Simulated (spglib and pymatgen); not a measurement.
**Ti$_{4}$Ga$_{3}$Ni$_{2}$ structure problem**

```cif
data_Ga3Ni2Ti4
_chemical_formula_sum 'Ti4 Ga3 Ni2'
_space_group_name_H-M_alt 'P-62m'
_space_group_IT_number 189
_space_group_name_Hall 'P -6 -2'
_cell_length_a 7.32528
_cell_length_b 7.32528
_cell_length_c 2.82085
_cell_angle_alpha 90.000
_cell_angle_beta 90.000
_cell_angle_gamma 120.000
loop_
_atom_site_label
_atom_site_type_symbol
_atom_site_symmetry_multiplicity
_atom_site_Wyckoff_symbol
_atom_site_fract_x
_atom_site_fract_y
_atom_site_fract_z
_atom_site_occupancy
Ti1 Ti 3 f 0.00000 0.36688 0.00000 1
Ti2 Ti 1 a 0.00000 0.00000 0.00000 1
Ga1 Ga 3 g 0.31369 0.31369 0.50000 1
Ni1 Ni 2 d 0.33333 0.66667 0.50000 1
```

Question: Compute the powder pattern for Ag Kα radiation (λ = 0.560885 Å).

Answer: Simulated powder pattern, Ag Kα, λ = 0.560885 Å (kinematic, ideal powder, no thermal factors, no anomalous dispersion; the 30 strongest lines at most, above 1 %, up to 2θ = 30°):

| 2θ (°) | I/Imax (%) | hkl |
|---|---|---|
| 5.07 | 1.6 | (1 0 -1 0) |
| 8.78 | 7.1 | (1 1 -2 0) |
| 11.41 | 7.1 | (0001) |
| 12.49 | 8.5 | (1 0 -1 1) |
| 13.43 | 8.0 | (2 1 -3 0) |
| 14.42 | 85 | (1 1 -2 1) |
| 15.24 | 100 | (3 0 -3 0) |
| 15.29 | 24 | (2 0 -2 1) |
| 17.62 | 1.7 | (2 2 -4 0) |
| 17.66 | 16 | (2 1 -3 1) |
| 18.34 | 3.4 | (3 1 -4 0) |
| 19.08 | 13 | (3 0 -3 1) |
| 21.04 | 24 | (2 2 -4 1) |
| 22.22 | 1.3 | (3 2 -5 0) |
| 22.94 | 11 | (0002) |
| 23.38 | 2.0 | (4 1 -5 0) |
| 24.60 | 1.2 | (1 1 -2 2) |
| 25.05 | 15 | (3 2 -5 1) |
| 26.08 | 19 | (4 1 -5 1) |
| 26.56 | 14 | (3 3 -6 0) |
| 26.67 | 1.9 | (2 1 -3 2) |
| 27.06 | 3.2 | (4 2 -6 0) |
| 27.66 | 30 | (3 0 -3 2) |
| 28.05 | 7.5 | (5 0 -5 1) |
| 28.50 | 2.3 | (5 1 -6 0) |
| 28.99 | 3.7 | (3 3 -6 1) |
| 29.53 | 1.3 | (3 1 -4 2) |

Structure: Materials Project mp-30705, relaxed with DFT. Worked out with spglib and pymatgen to 0.01 Å.
